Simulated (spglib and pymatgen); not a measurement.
Simulated powder pattern, Co Kα, λ = 1.79026 Å (kinematic, ideal powder, no thermal factors, no anomalous dispersion; the 14 strongest lines at most, above 1 %, up to 2θ = 90°):

```json
[
 {"2θ (°)": "8.44", "I/Imax (%)": "8.1"},
 {"2θ (°)": "21.79", "I/Imax (%)": "9.0"},
 {"2θ (°)": "23.41", "I/Imax (%)": "8.6"},
 {"2θ (°)": "33.79", "I/Imax (%)": "6.3"},
 {"2θ (°)": "35.53", "I/Imax (%)": "19"},
 {"2θ (°)": "40.57", "I/Imax (%)": "100"},
 {"2θ (°)": "43.17", "I/Imax (%)": "12"},
 {"2θ (°)": "44.42", "I/Imax (%)": "54"},
 {"2θ (°)": "46.86", "I/Imax (%)": "12"},
 {"2θ (°)": "63.67", "I/Imax (%)": "15"},
 {"2θ (°)": "64.64", "I/Imax (%)": "18"},
 {"2θ (°)": "79.17", "I/Imax (%)": "30"},
 {"2θ (°)": "80.56", "I/Imax (%)": "9.4"},
 {"2θ (°)": "80.93", "I/Imax (%)": "7.4"}
]
```

Problem. To which candidate does the pattern belong?
(A) Ba(InPt)2, I4/mmm (No. 139), a = b = 4.5740 Å, c = 11.6870 Å, α = β = γ = 90.00°
(B) Ce2In8Pt, P4/mmm (No. 123), a = b = 4.7356 Å, c = 12.1654 Å, α = β = γ = 90.00°
(C) SmInPt4, F-43m (No. 216), a = b = c = 7.6319 Å, α = β = γ = 90.00°
(D) TbInPt4, F-43m (No. 216), a = b = c = 7.5961 Å, α = β = γ = 90.00°

Solution. B, Ce2In8Pt, P4/mmm (No. 123), a = b = 4.7356 Å, c = 12.1654 Å, α = β = γ = 90.00°

Other candidates: TbInPt4, DFT-relaxed, Materials Project mp-1024984; SmInPt4, DFT-relaxed, Materials Project mp-1077380; Ba(InPt)2, DFT-relaxed, Materials Project mp-1214750.

Coordinates from mp-1103614 of the Materials Project (computed, not measured). (spglib and pymatgen; tolerance 0.01 Å.)
